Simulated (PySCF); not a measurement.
Gas-phase reaction: 5 GeH3 + GeHCl ⇌ 2 Ge3H8 + Cl

Method: PySCF energies plus ideal-gas RRHO corrections (1 bar). † marks an energy on the PBE0/def2-TZVP geometry and frequencies; other levels use their own. MP2 and CCSD(T) freeze the core. 6-31G* has spherical d functions here. Open shells (unrestricted): GeH3 (multiplicity 2), Cl (multiplicity 2, electronic degeneracy 6); the rest are closed-shell singlets. Spin-orbit splitting is ignored; it lowers the true energy and changes the entropy of Cl. Ge: all electrons, no relativistic terms. GeH3, GeHCl: computed as isolated molecules; such fragments, hydroxides, amides, oligomers or adducts are transient or little studied in the gas. MP2 isn't extrapolated to the basis-set limit; its ΔH°(298 K) is -609.5 kJ in def2-SVP and -649.9 kJ in def2-TZVPP. CCSD(T) isn't extrapolated to the basis-set limit. The harmonic model lacks anharmonicity and excited electronic states, which grow with temperature; levels with a mode under 35 cm⁻¹ are left out. Internal rotation in Ge3H8 is treated as a harmonic vibration of one conformer, which makes the entropy rough.

| level | ΔE electronic, kJ | ΔH°(298 K), kJ | ΔS°(298 K), J/K | ΔG°(1400 K), kJ |
|---|---|---|---|---|
| BLYP/def2-TZVP† | -543 | -507 | -472 | 108 |
| CCSD(T)/def2-SVP† | -627 | -591 | -472 | 23 |
| HF/6-31G* | -496 | -458 | -478 | 168 |
| M06-2X/def2-TZVP† | -560 | -523 | -472 | 91 |
| MP2/def2-SVP† | -646 | -610 | -472 | 5 |
| MP2/def2-TZVPP† | -686 | -650 | -472 | -35 |
| PBE/def2-SVP | -618 | -582 | -467 | 26 |
| PBE/def2-TZVP† | -611 | -575 | -472 | 40 |
| PBE0/def2-TZVP | -633 | -597 | -472 | 18 |
| r2SCAN/def2-TZVP† | -622 | -586 | -472 | 29 |
ΔH° is lowest at MP2/def2-TZVPP† and highest at HF/6-31G*. No reference value is set beside these.
